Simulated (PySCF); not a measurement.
Gas-phase reaction: 2 SnH₂ + 3 C₃H₇ (n-propyl) → 2 Sn(CH₃)₄ + CH

Computed with PySCF and rigid-rotor harmonic-oscillator thermochemistry at 1 bar. † marks an energy on the PBE0/def2-TZVP geometry and frequencies; other levels use their own. Open shells (unrestricted): C₃H₇ (n-propyl) (multiplicity 2), CH (multiplicity 2); the rest are closed-shell singlets. Spin-orbit splitting is ignored; it lowers the true energy and changes the entropy of CH. Sn: scalar-relativistic def2 core potential, no spin-orbit coupling. SnH₂: computed as isolated molecules; such fragments, hydroxides, amides, oligomers or adducts are transient or little studied in the gas. Warning, spin contamination: CH (BLYP/def2-TZVP†, M06-2X/def2-TZVP†, PBE/def2-SVP, PBE0/def2-SVP†, LDA/def2-TZVP†, ωB97X-V/def2-TZVP†).

| level | ΔH°(298 K), kJ |
|---|---|
| BLYP/def2-TZVP† | -89 |
| M06-2X/def2-TZVP† | … |
| PBE/def2-SVP | -66 |
| PBE0/def2-SVP† | … |
| LDA/def2-TZVP† | … |
| ωB97X-V/def2-TZVP† | -207 |

Some entries are withheld; supply them.


- M06-2X/def2-TZVP†, ΔH°(298 K), kJ: -223
- PBE0/def2-SVP†, ΔH°(298 K), kJ: -78
- LDA/def2-TZVP†, ΔH°(298 K), kJ: -170
